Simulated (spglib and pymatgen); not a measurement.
Total pair distribution g(r) of the ideal crystal, all pairs weighted alike, broadened by a Gaussian of σ = 0.08 Å:

(r (Å), g(r)): (1.6, 0.00); (1.7, 0.05); (1.8, 0.58); (1.9, 1.60); (2.0, 1.33); (2.1, 0.71); (2.2, 1.37); (2.3, 1.73); (2.4, 1.26); (2.5, 0.99); (2.6, 1.32); (2.7, 1.53); (2.8, 1.28); (2.9, 0.98); (3.0, 0.65); (3.1, 0.54); (3.2, 0.55); (3.3, 0.80); (3.4, 0.92); (3.5, 0.96); (3.6, 1.14); (3.7, 1.20); (3.8, 1.16); (3.9, 1.25); (4.0, 1.18); (4.1, 1.00); (4.2, 0.99); (4.3, 1.16); (4.4, 0.97); (4.5, 0.78); (4.6, 0.90); (4.7, 0.94); (4.8, 0.99); (4.9, 0.88); (5.0, 0.82); (5.1, 0.89); (5.2, 0.99); (5.3, 1.08); (5.4, 1.27); (5.5, 1.24); (5.6, 0.92); (5.7, 0.78); (5.8, 0.82); (5.9, 0.97); (6.0, 1.10)

Question: To which candidate does the pair distribution belong?
A) V2OF5, P1 (No. 1), a = 5.0678 Å, b = 5.1016 Å, c = 5.2847 Å, α = 91.02°, β = 118.15°, γ = 119.01°
B) NaVF6, Pnma (No. 62), a = 9.3957 Å, b = 5.8356 Å, c = 7.5860 Å, α = β = γ = 90.00°
C) AlVF5, Immm (No. 71), a = 3.6007 Å, b = 6.3304 Å, c = 7.7195 Å, α = β = γ = 90.00°
D) Na2VF5, P2₁/c (No. 14), a = 7.4024 Å, b = 5.2589 Å, c = 10.8532 Å, α = γ = 90.00°, β = 107.95°

Answer: D, Na2VF5, P2₁/c (No. 14), a = 7.4024 Å, b = 5.2589 Å, c = 10.8532 Å, α = γ = 90.00°, β = 107.95°

Other candidates: NaVF6, DFT-relaxed, Materials Project mp-1120731; AlVF5, DFT-relaxed, Materials Project mp-1248567; V2OF5, DFT-relaxed, Materials Project mp-764744.

Structure: Materials Project mp-1120790, relaxed with DFT. (spglib and pymatgen; tolerance 0.01 Å.)
